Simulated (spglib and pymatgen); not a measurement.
```yaml
crystal:
  lattice:
    - [8.36998, -1.88882, 0.00000]
    - [8.36998, 1.88882, 0.00000]
    - [-1.69709, 0.00000, 9.35463]
  atoms:
    - { symbol: Ti, position: [0.76890, 0.76890, 0.78870] }
    - { symbol: Ti, position: [0.23110, 0.23110, 0.21130] }
    - { symbol: Ti, position: [0.82290, 0.82290, 0.49300] }
    - { symbol: Ti, position: [0.17710, 0.17710, 0.50700] }
    - { symbol: Ti, position: [0.87290, 0.87290, 0.16030] }
    - { symbol: Ti, position: [0.12710, 0.12710, 0.83970] }
    - { symbol: H, position: [0.02820, 0.02820, 0.59480] }
    - { symbol: H, position: [0.97180, 0.97180, 0.40520] }
    - { symbol: H, position: [0.96300, 0.96300, 0.80580] }
    - { symbol: H, position: [0.03700, 0.03700, 0.19420] }
    - { symbol: O, position: [0.82540, 0.82540, 0.96310] }
    - { symbol: O, position: [0.17460, 0.17460, 0.03690] }
    - { symbol: O, position: [0.86070, 0.86070, 0.67960] }
    - { symbol: O, position: [0.13930, 0.13930, 0.32040] }
    - { symbol: O, position: [0.91320, 0.91320, 0.39410] }
    - { symbol: O, position: [0.08680, 0.08680, 0.60590] }
    - { symbol: O, position: [0.97830, 0.97830, 0.15520] }
    - { symbol: O, position: [0.02170, 0.02170, 0.84480] }
    - { symbol: O, position: [0.65490, 0.65490, 0.82450] }
    - { symbol: O, position: [0.34510, 0.34510, 0.17550] }
    - { symbol: O, position: [0.70750, 0.70750, 0.53990] }
    - { symbol: O, position: [0.29250, 0.29250, 0.46010] }
    - { symbol: O, position: [0.76140, 0.76140, 0.25240] }
    - { symbol: O, position: [0.23860, 0.23860, 0.74760] }
```

Problem. Give the reciprocal lattice vectors (with 2π) and the volume of the Brillouin zone.

Solution. rows in 1/Å:
```
 0.3753  -1.6633   0.0681
 0.3753   1.6633   0.0681
 0.0000   0.0000   0.6717
```

Zone volume 0.8386 Å⁻³.

Problem. Reduce the Γ-centred 12×12×5 Monkhorst–Pack mesh by symmetry and time reversal: how many points are left?

Solution. 199 of 720.

The structure is the DFT-relaxed one (GGA, GGA+U or r2SCAN) of Materials Project entry mp-1190804. (spglib and pymatgen; tolerance 0.01 Å.)
